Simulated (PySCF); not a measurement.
Gas-phase reaction: C₄H₁₀ (isobutane) + C₂H₂ (acetylene) → 2 C₃H₆ (propylene)

Energies from PySCF, thermal terms from the rigid-rotor harmonic-oscillator model, ideal gas at 1 bar. Table values come from the NASA 1993 polynomials. † marks an energy on the PBE0/def2-TZVP geometry and frequencies; other levels use their own. 6-31G* has spherical d functions here. All species are closed-shell singlets.

BLYP/def2-TZVP† gives ΔH°(298 K) = -79.8 kJ.

**Question.** What does HF/6-31G* give, and where does the table lie?

**Answer.** HF/6-31G*: -67.6 kJ. Table: -53.8 kJ.
